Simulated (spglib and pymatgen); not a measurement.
YS: cubic, a = 5.5250 Å, b = 5.5250 Å, c = 5.5250 Å, α = 90.00°, β = 90.00°, γ = 90.00°.

Compute d for (-1 0 3) and (2 1 -1) and their interplanar angle.

d(-1 0 3) = 1.747 Å, d(2 1 -1) = 2.256 Å, angle between normals 130.2°; both lie in the zone [-3 5 -1].

Compute d for (121) and (1 -2 1) and their interplanar angle.

d(121) = 2.256 Å, d(1 -2 1) = 2.256 Å, angle between normals 109.5°; both lie in the zone [1 0 -1].

Compute d for (3 -1 -1) and (210) and their interplanar angle.

d(3 -1 -1) = 1.666 Å, d(210) = 2.471 Å, angle between normals 47.6°; both lie in the zone [1 -2 5].

Coordinates from mp-1534 of the Materials Project (computed, not measured). (spglib and pymatgen; tolerance 0.01 Å.)
